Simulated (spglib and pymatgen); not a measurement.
**SrSnPt in Pnma**

Space group Pnma (No. 62); a = 7.703 Å, b = 4.746 Å, c = 8.020 Å, α = 90.00°, β = 90.00°, γ = 90.00°

```
atom  site  symmetry       x       y       z
----  ----  --------  ------  ------  ------
Sr      4c       .m.  0.0200  0.2500  0.3179
Sn      4c       .m.  0.1617  0.2500  0.9250
Pt      4c       .m.  0.2005  0.7500  0.1067
```

Task: Describe the stacking of atomic layers parallel to (010) and the surface mesh of an ideal cut.

Result: Surface mesh 7.703 Å × 8.020 Å, angle 90.0°, area 61.78 Å². The stacking repeats (up to a lateral shift) every 4.746 Å. Layers (atoms within 0.1 Å grouped), per mesh:

```csv
layer,height (Å),atoms,gap to next (Å)
1,0.00,Pt2 Sn2 Sr2,2.37
2,2.37,Pt2 Sn2 Sr2,2.37
```

Coordinates from mp-20001 of the Materials Project (computed, not measured). (spglib and pymatgen; tolerance 0.01 Å.)
